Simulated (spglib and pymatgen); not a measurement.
Space group P-1 (No. 2); a = 5.1659 Å, b = 5.4269 Å, c = 7.3967 Å, α = 106.65°, β = 109.03°, γ = 97.89°

| atom | site | symmetry | x | y | z |
|---|---|---|---|---|---|
| Li | 2i | 1 | 0.2527 | 0.6029 | 0.1765 |
| V | 1b | -1 | 0.0000 | 0.0000 | 0.5000 |
| Cr | 1a | -1 | 0.0000 | 0.0000 | 0.0000 |
| H | 2i | 1 | 0.3603 | 0.0604 | 0.3374 |
| P | 2i | 1 | 0.6747 | 0.3582 | 0.2305 |
| O | 2i | 1 | 0.1622 | 0.9498 | 0.2725 |
| O | 2i | 1 | 0.7242 | 0.2051 | 0.3802 |
| O | 2i | 1 | 0.3042 | 0.3447 | 0.6591 |
| O | 2i | 1 | 0.3668 | 0.2500 | 0.0690 |
| O | 2i | 1 | 0.8857 | 0.3371 | 0.1193 |

### Question
How many optical modes are there at Γ, of which symmetry, and which show in IR and Raman spectra?

### Answer
Point group -1, 18 atoms in the primitive cell, 54 modes. Γ = 24Ag + 30Au. Acoustic: 3Au. IR active: 27Au. Raman active: 24Ag. Silent: none. (Labels as in phonopy's character tables, standard setting.)

Coordinates from mp-753660 of the Materials Project (computed, not measured). (spglib and pymatgen; tolerance 0.01 Å.)
